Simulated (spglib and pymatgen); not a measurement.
Space group Fm-3m (No. 225); a = b = c = 9.106 Å, α = β = γ = 90.00°

| atom | site | symmetry | x | y | z |
|---|---|---|---|---|---|
| Cs | 8c | -43m | 0.2500 | 0.2500 | 0.2500 |
| Li | 4b | m-3m | 0.5000 | 0.5000 | 0.5000 |
| Ce | 4a | m-3m | 0.0000 | 0.0000 | 0.0000 |
| F | 24e | 4m.m | 0.0000 | 0.0000 | 0.2541 |

Task: Generate every atomic position in the conventional cell.

Result: 40 atoms, in fractional coordinates:

```csv
atom,x,y,z
Cs,0.2500,0.2500,0.2500
Cs,0.2500,0.2500,0.7500
Cs,0.2500,0.7500,0.2500
Cs,0.2500,0.7500,0.7500
Cs,0.7500,0.2500,0.2500
Cs,0.7500,0.2500,0.7500
Cs,0.7500,0.7500,0.2500
Cs,0.7500,0.7500,0.7500
Li,0.0000,0.0000,0.5000
Li,0.0000,0.5000,0.0000
Li,0.5000,0.0000,0.0000
Li,0.5000,0.5000,0.5000
Ce,0.0000,0.0000,0.0000
Ce,0.0000,0.5000,0.5000
Ce,0.5000,0.0000,0.5000
Ce,0.5000,0.5000,0.0000
F,0.0000,0.0000,0.2541
F,0.0000,0.0000,0.7459
F,0.0000,0.2459,0.5000
F,0.0000,0.2541,0.0000
F,0.0000,0.5000,0.2459
F,0.0000,0.5000,0.7541
F,0.0000,0.7459,0.0000
F,0.0000,0.7541,0.5000
F,0.2459,0.0000,0.5000
F,0.2459,0.5000,0.0000
F,0.2541,0.0000,0.0000
F,0.2541,0.5000,0.5000
F,0.5000,0.0000,0.2459
F,0.5000,0.0000,0.7541
F,0.5000,0.2459,0.0000
F,0.5000,0.2541,0.5000
F,0.5000,0.5000,0.2541
F,0.5000,0.5000,0.7459
F,0.5000,0.7459,0.5000
F,0.5000,0.7541,0.0000
F,0.7459,0.0000,0.0000
F,0.7459,0.5000,0.5000
F,0.7541,0.0000,0.5000
F,0.7541,0.5000,0.0000
```

Structure: Materials Project mp-1110975, relaxed with DFT. Analysis: spglib and pymatgen, 0.01 Å.
